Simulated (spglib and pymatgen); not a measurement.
## ScI$_{3}$: one structure

```cif
data_I6Sc2
_chemical_formula_sum 'Sc2 I6'
_space_group_name_H-M_alt 'P63/mmc'
_space_group_IT_number 194
_space_group_name_Hall '-P 6c 2c'
_cell_length_a 10.81193
_cell_length_b 10.81193
_cell_length_c 3.81339
_cell_angle_alpha 90.000
_cell_angle_beta 90.000
_cell_angle_gamma 120.000
loop_
_atom_site_label
_atom_site_type_symbol
_atom_site_symmetry_multiplicity
_atom_site_Wyckoff_symbol
_atom_site_fract_x
_atom_site_fract_y
_atom_site_fract_z
_atom_site_occupancy
Sc1 Sc 2 d 0.66667 0.33333 0.25000 1
I1 I 6 h 0.21510 0.43020 0.25000 1
```

Problem. Treat the ions as point charges Sc +3, I -1: what are the Madelung potentials and the lattice sum per formula unit?

Solution. Ewald energy -39.53 eV per ScI3 (-3814 kJ/mol). Potentials: Sc (2d) -16.75 V, I (6h) 9.60 V (zero of potential: the cell average). This is the point-charge term alone, without repulsion, polarisation or covalency.

Structure: Materials Project mp-1186991, relaxed with DFT. By spglib and pymatgen, symprec 0.01 Å.
